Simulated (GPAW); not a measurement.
```
SnPt
1.0
    4.06119     0.00000     0.00000
   -2.03059     3.51709     0.00000
    0.00000     0.00000     5.36607
Sn Pt
2 2
Direct
  0.65688   0.32776   0.74414
  0.33283   0.67882   0.25132
  0.99530   0.98717   0.49710
  0.01498   0.00625   0.00744
```

Method of the run: LDA (Perdew-Wang 92), GPAW PAW datasets LDA (gpaw-data 1.0.1) (plane waves; GPAW 25.7.0).

The set-up and first iterations of a GPAW log for SnPt (P1, 4 atoms in the cell):

```
Input parameters:
  convergence: {density: 1e-05,
                energy: 1e-05}
  kpts: {gamma: True,
         size: (5, 5, 4)}
  maxiter: 150
  mode: {ecut: 600,
         name: pw}
  nbands: -12
  occupations: {name: fermi-dirac,
                width: 0.1}
  symmetry: {symmorphic: False,
             tolerance: 0.0005}

species:
  Sn:
    name: Tin
    Z: 50.0
    valence: 14
    core: 36
    charge: 0.0
    file: Sn.LDA.gz

    # Using partial waves for Sn as LCAO basis

  Pt:
    name: Platinum
    Z: 78.0
    valence: 16
    core: 62
    charge: 0.0
    file: Pt.LDA.gz

    # Using partial waves for Pt as LCAO basis

Reference energy: -1335924.671360  # eV

Spin-paired calculation

Convergence criteria:
 Maximum [total energy] change in last 3 cyles: 1e-05 eV / valence electron
 Maximum integral of absolute [dens]ity change: 1e-05 electrons / valence electron
 Maximum integral of absolute [eigenst]ate change: 4e-08 eV^2 / valence electron
   [... lines left out ...]

Occupation numbers: Fermi-Dirac:
  width: 0.1000  # eV

Eigensolver

Densities:
  Coarse grid: 24*24*32 grid
  Fine grid: 48*48*64 grid
  Total Charge: 0.000000

Density mixing:
  Method: separate
  Backend: pulay
  Linear mixing parameter: 0.05
  old densities: 5
  Damping of long wavelength oscillations: 50

Hamiltonian:
  XC and Coulomb potentials evaluated on a 48*48*64 grid
  External potential:
    NoExternalPotential

Number of atoms: 4
Number of atomic orbitals: 42
Number of bands in calculation: 42
Number of valence electrons: 60
Bands to converge: occupied

Density initialized from atomic densities
  42 bands from LCAO basis set

Atomic positions and initial magnetic moments

Positions:
   0 Sn     2.002172    1.152766    3.993111    ( 0.0000,  0.0000,  0.0000)
   1 Sn    -0.026730    2.387480    1.348595    ( 0.0000,  0.0000,  0.0000)
   2 Pt     0.006989   -0.045131    2.667467    ( 0.0000,  0.0000,  0.0000)
   3 Pt     0.048162    0.021982    0.039924    ( 0.0000,  0.0000,  0.0000)

Unit cell:
           periodic     x           y           z      points  spacing
  1. axis:    yes    4.061189    0.000000    0.000000    24     0.1465
  2. axis:    yes   -2.030594    3.517093    0.000000    24     0.1465
  3. axis:    yes    0.000000    0.000000    5.366068    32     0.1677

  Lengths:   4.061189   4.061189   5.366068
  Angles:   90.000000  90.000000 119.999993

Effective grid spacing dv^(1/3) = 0.1608
     iter     time        total  log10-change:
                         energy   eigst   dens
iter:   1 --:--:--   -28.569082
iter:   2 --:--:--   -28.444154   -1.17  -1.45
iter:   3 --:--:--   -28.104884   -1.20  -1.47
iter:   4 --:--:--   -27.795754   -2.76  -1.75
iter:   5 --:--:--   -27.600013   -1.96  -1.81
iter:   6 --:--:--   -27.621595   -2.85  -2.45
iter:   7 --:--:--   -27.585551   -3.22  -2.33
iter:   8 --:--:--   -27.585160   -4.29  -2.88
iter:   9 --:--:--   -27.584328   -4.56  -3.07
iter:  10 --:--:--   -27.584016   -4.77  -3.19
iter:  11 --:--:--   -27.583874c  -5.15  -3.36
iter:  12 --:--:--   -27.583793c  -5.32  -3.38
iter:  13 --:--:--   -27.583792c  -6.24  -3.58
iter:  14 --:--:--   -27.583769c  -5.54  -3.63
iter:  15 --:--:--   -27.583766c  -7.04  -4.00
iter:  16 --:--:--   -27.583765c  -6.94  -4.19
iter:  17 --:--:--   -27.583765c  -6.93  -4.27
```

### Question
How does the run end?

### Answer
The run converged in 26 iterations. Its thresholds were met; that alone does not show that basis and mesh suffice. It ends on: free energy E − TS (from the program's reference atoms) -27.6062 eV; Fermi level (on the code's own zero) 9.90 eV; pressure 3.92 GPa; largest force (vector length) 1.082 eV/Å. The log goes on:

```
iter:  18 --:--:--   -27.583765c  -7.83c -4.37
iter:  19 --:--:--   -27.583765c  -7.31  -4.43
iter:  20 --:--:--   -27.583765c  -8.58c -4.64
iter:  21 --:--:--   -27.583766c  -8.15c -4.65
iter:  22 --:--:--   -27.583765c  -8.77c -4.69
iter:  23 --:--:--   -27.583764c  -8.81c -4.74
iter:  24 --:--:--   -27.583764c  -8.99c -4.81
iter:  25 --:--:--   -27.583765c  -8.55c -4.90
iter:  26 --:--:--   -27.583765c  -8.68c -5.01c
Converged after 26 iterations.

Dipole moment: (-1.327375, 0.562362, -1.342806) |e|*Ang

Energy contributions relative to reference atoms: (reference = -1335924.671360)

Kinetic:        +15.626309
Potential:      -14.746976
External:        +0.000000
XC:             -27.143843
Entropy (-ST):   -0.044854
Local:           -1.296828
SIC:             +0.000000
--------------------------
Free energy:    -27.606192
Extrapolated:   -27.583765

Showing only first 2 kpts
 Kpt  Band  Eigenvalues  Occupancy
  0    28     11.16437    0.00001
  0    29     11.61084    0.00000
  0    30     11.86103    0.00000
  0    31     13.67968    0.00000

  1    28     10.40831    0.01258
  1    29     12.48096    0.00000
  1    30     12.65936    0.00000
  1    31     13.21187    0.00000

Fermi level: 9.90210

No gap
No difference between direct/indirect transitions
Energy (eV): -27.583765

Forces in eV/Ang:
  0 Sn    0.43201    0.11485    0.27582
  1 Sn    0.55102   -0.53943   -0.10628
  2 Pt   -0.40153    0.34980    0.74004
  3 Pt   -0.58101    0.07454   -0.90957

Stress tensor:
    -0.031881     0.001401     0.000053
     0.001401    -0.015225     0.001122
     0.000053     0.001122    -0.026258
Stress (GPa, Voigt): [-5.1079 -2.4394 -4.2069  0.1797  0.0085  0.2245]
```

For comparison: a first run was changed to give this one (lattice scaled by 0.98), and from it to this one the free energy drops by 6.8 meV/atom, the pressure goes from -5.24 to 3.92 GPa and the largest force goes from 0.811 to 1.082 eV/Å.

The starting cell comes from a database of computed structures (which also holds hypothetical and non-ambient phases and stackings), without a prior relaxation at this level. Its atoms were displaced at random from the sites of space group no. 194. For this run, on top of that: lattice scaled by 0.98. Spin-orbit coupling is off. Spin polarisation is off. With a pressure of about 4 GPa the cell is away from its equilibrium volume at this level. Forces in this geometry exceed 1 eV/Å.

The run was DFT LDA (Perdew-Wang 92), plane waves, GPAW PAW datasets LDA (gpaw-data 1.0.1). Main settings of its input:

| key | value |
|---|---|
| mode | pw |
| ecut | 600 eV |
| xc | LDA |
| kpts | 5 5 4 |
| mesh shift (steps) | 0 0 0 |
| occupations.name | fermi-dirac |
| occupations.width | 0.1 eV |
| nbands | -12 |
| convergence.density | 1e-05 e/electron |
| convergence.energy | 1e-05 eV/electron |
| symmetry.symmorphic | false |
| symmetry.tolerance | 0.0005 |
